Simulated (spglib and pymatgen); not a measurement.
Simulated powder pattern, Co Kα, λ = 1.79026 Å (kinematic, ideal powder, no thermal factors, no anomalous dispersion; the 14 strongest lines at most, above 1 %, up to 2θ = 90°):

```csv
2θ (°),I/Imax (%)
25.91,16
30.32,10
31.26,12
41.03,84
42.00,16
42.71,100
45.02,22
48.52,42
51.25,19
52.47,19
68.33,19
74.24,14
85.47,11
86.59,14
```

Task: To which candidate does the pattern belong?
A. ZnS, P3m1 (No. 156), a = b = 3.8051 Å, c = 24.9159 Å, α = β = 90.00°, γ = 120.00°
B. TbZn3, Pnma (No. 62), a = 6.6454 Å, b = 4.3569 Å, c = 9.9918 Å, α = β = γ = 90.00°
C. ZnS, F-43m (No. 216), a = b = c = 5.3874 Å, α = β = γ = 90.00°
D. ZnS, P6₃mc (No. 186), a = b = 3.8058 Å, c = 6.2380 Å, α = β = 90.00°, γ = 120.00°

Result: B, TbZn3, Pnma (No. 62), a = 6.6454 Å, b = 4.3569 Å, c = 9.9918 Å, α = β = γ = 90.00°

Other candidates: ZnS, DFT-relaxed, Materials Project mp-560588; ZnS, DFT-relaxed, Materials Project mp-10695; ZnS, DFT-relaxed, Materials Project mp-556395.

Coordinates from mp-1188983 of the Materials Project (computed, not measured). Worked out with spglib and pymatgen to 0.01 Å.
